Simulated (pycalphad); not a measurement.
Computed with pycalphad from the COST 507 light-alloy database (1999), at 1 atm. These are 1990s assessments: newer ones move some temperatures and phases. Phase fractions are per mole of atoms.

Give the equilibrium state of Al-0.75Zn-1.61Sn (at.%) at 675 K.

FCC_A1, fraction 0.982, with 0.72 Zn, 0.05 Sn at.%; LIQUID, fraction 0.018, with 2.3 Zn, 86.0 Sn at.%.

Give the equilibrium state of Al-0.75Zn-1.61Sn (at.%) at 400 K.

FCC_A1, fraction 0.984, with 0.76 Zn, <0.01 Sn at.%; BCT_A5, fraction 0.016, with 0.13 Zn, 99.65 Sn at.%.

FCC_A1 is fcc; BCT_A5 is bct (Sn).
